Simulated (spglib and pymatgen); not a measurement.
**Cs$_{2}$RbYCl$_{6}$: a form to analyse**

Here is the system:

```cif
data_Cl6Cs2RbY
_chemical_formula_sum 'Cs2 Rb1 Y1 Cl6'
_space_group_name_H-M_alt 'P 1'
_space_group_IT_number 1
_cell_length_a 8.18423
_cell_length_b 8.18423
_cell_length_c 8.18423
_cell_angle_alpha 60.000
_cell_angle_beta 60.000
_cell_angle_gamma 60.000
loop_
_space_group_symop_operation_xyz
  'x, y, z'
loop_
_atom_site_label
_atom_site_type_symbol
_atom_site_fract_x
_atom_site_fract_y
_atom_site_fract_z
_atom_site_occupancy
Cs1 Cs 0.75000 0.75000 0.75000 1
Cs2 Cs 0.25000 0.25000 0.25000 1
Rb1 Rb 0.50000 0.50000 0.50000 1
Y1 Y 0.00000 0.00000 0.00000 1
Cl1 Cl 0.77146 0.22854 0.22854 1
Cl2 Cl 0.22854 0.77146 0.77146 1
Cl3 Cl 0.22854 0.77146 0.22854 1
Cl4 Cl 0.77146 0.22854 0.77146 1
Cl5 Cl 0.22854 0.22854 0.77146 1
Cl6 Cl 0.77146 0.77146 0.22854 1
```

### Question
What is the symmetry of this crystal? Give space group, standard cell and sites.

### Answer
Cubic, point group m-3m, Pearson symbol cF40; the primitive cell holds 10 atoms. Sites, in one of the equivalent choices of origin:

Space group Fm-3m (No. 225); a = b = c = 11.574 Å, α = β = γ = 90.00°

| atom | site | symmetry | x | y | z |
|---|---|---|---|---|---|
| Cs | 8c | -43m | 0.2500 | 0.2500 | 0.2500 |
| Rb | 4b | m-3m | 0.5000 | 0.5000 | 0.5000 |
| Y | 4a | m-3m | 0.0000 | 0.0000 | 0.0000 |
| Cl | 24e | 4m.m | 0.0000 | 0.0000 | 0.2285 |

Structure: Materials Project mp-1112114, relaxed with DFT. Worked out with spglib and pymatgen to 0.01 Å.
